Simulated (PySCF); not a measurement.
SMILES C[Si](C)(C)C#CB(O)O (C₅H₁₁BO₂Si) (GFN2-xTB optimised geometry):

```
20

Si    -0.181    -2.495     0.000
C     -0.856    -3.360    -1.559
C      1.725    -2.495     0.000
C     -0.846    -3.345     1.575
C     -0.767    -0.730     0.000
C     -1.142     0.421    -0.027
B     -1.635     1.876     0.004
O     -1.585     2.613    -1.124
O     -2.124     2.451     1.142
H     -0.532    -4.396    -1.613
H     -0.516    -2.860    -2.460
H     -1.942    -3.354    -1.572
H      2.124    -3.506    -0.008
H      2.115    -1.980    -0.873
H      2.119    -1.993     0.879
H     -1.931    -3.322     1.606
H     -0.539    -4.386     1.624
H     -0.482    -2.853     2.472
H     -1.912     3.506    -1.012
H     -2.142     1.897     1.919
```

Method: PBE0/def2-SVP (PySCF 2.14.0).

Problem. What are the frontier orbital energies and the dipole moment?

Solution. HOMO-2 -8.85 eV, HOMO-1 -7.78 eV, HOMO -7.69 eV, LUMO -0.43 eV, LUMO+1 0.49 eV; dipole moment 1.54 D.

On the same geometry PBE/def2-SVP run with PySCF 2.14.0 gives HOMO-2 -7.36 eV, HOMO-1 -6.49 eV, HOMO -6.39 eV, LUMO -1.27 eV, LUMO+1 -0.40 eV; dipole moment 1.46 D.

Meta-Löwdin charges at PBE0/def2-SVP: Si1 0.88, C2 -0.55, C3 -0.55, C4 -0.55, C5 -0.26, C6 -0.13, B7 0.39, O8 -0.47, O9 -0.49, H10 0.11, H11 0.12, H12 0.12, H13 0.11, H14 0.12, H15 0.12, H16 0.12, H17 0.11, H18 0.12, H19 0.33, H20 0.34.
